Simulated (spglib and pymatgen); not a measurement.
The cell below is in an arbitrary setting: basis, origin, orientation and order of atoms are not standard.

```
CELL_PARAMETERS angstrom
      1.77756     6.42426   -14.69386
      4.77722    -7.67310    10.96372
     -5.67050    -9.52378     8.89070
ATOMIC_POSITIONS crystal
  I  0.04945 0.68898 0.16531
  I  0.54945 0.19930 0.65499
  I  0.42627 0.27006 0.23607
  I  0.14093 0.68898 0.75679
  I  0.16157 0.30110 0.16531
  I  0.66157 0.19930 0.26711
  I  0.37623 0.72002 0.68603
  I  0.75305 0.79078 0.26711
  I  0.92627 0.27006 0.23607
  I  0.25305 0.30110 0.75679
  I  0.87623 0.72002 0.68603
  I  0.64093 0.79078 0.65499
  K  0.90125 0.74504 0.21105
  K  0.40125 0.74504 0.21105
  K  0.40125 0.24504 0.71105
  K  0.90125 0.24504 0.71105
  Pt 0.65125 0.49504 0.46105
  Pt 0.15125 0.49504 0.46105
```

Q: Reduce this cell to its standard setting and name the space group.

A: Tetragonal, point group 4/mmm, Pearson symbol tP18; the primitive cell holds 18 atoms. Sites, in one of the equivalent choices of origin:

Space group P4/mnc (No. 128); a = b = 7.6445 Å, c = 11.9776 Å, α = β = γ = 90.00°

```json
[
 {"atom": "K", "site": "4d", "symmetry": "2.22", "x": "0.0000", "y": "0.5000", "z": "0.2500"},
 {"atom": "Pt", "site": "2a", "symmetry": "4/m..", "x": "0.0000", "y": "0.0000", "z": "0.0000"},
 {"atom": "I", "site": "8h", "symmetry": "m..", "x": "0.1939", "y": "0.2957", "z": "0.0000"},
 {"atom": "I", "site": "4e", "symmetry": "4..", "x": "0.0000", "y": "0.0000", "z": "0.2250"}
]
```

Structure: Materials Project mp-28247, relaxed with DFT. By spglib and pymatgen, symprec 0.01 Å.
